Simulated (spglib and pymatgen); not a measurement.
```
CELL_PARAMETERS angstrom
      4.90432    -3.12293     0.00000
      4.90432     3.12293     0.00000
     -4.43701     0.00000     7.71903
ATOMIC_POSITIONS crystal
  Rb 0.50000 0.50000 0.50000
  Cu 0.50000 0.00000 0.00000
  Cu 0.00000 0.50000 0.00000
  Se 0.93725 0.93725 0.73469
  Se 0.06275 0.06275 0.26531
  O  0.82812 0.82812 0.82873
  O  0.17188 0.17188 0.17127
  O  0.83447 0.83447 0.52242
  O  0.16553 0.16553 0.47758
  O  0.82669 0.27965 0.79375
  O  0.17331 0.72035 0.20625
  O  0.72035 0.17331 0.20625
  O  0.27965 0.82669 0.79375
  O  0.31487 0.31487 0.95593
  O  0.68513 0.68513 0.04407
```

Q: Give the reciprocal lattice vectors (with 2π) and the volume of the Brillouin zone.

A: rows in 1/Å:
```
 0.6406  -1.0060   0.3682
 0.6406   1.0060   0.3682
 0.0000   0.0000   0.8140
```

Zone volume 1.049 Å⁻³.

Q: How many irreducible k-points remain of a Γ-centred 6×6×4 mesh, with time reversal?

A: 47 of 144.

The structure is the DFT-relaxed one (GGA, GGA+U or r2SCAN) of Materials Project entry mp-1104573. By spglib and pymatgen, symprec 0.01 Å.
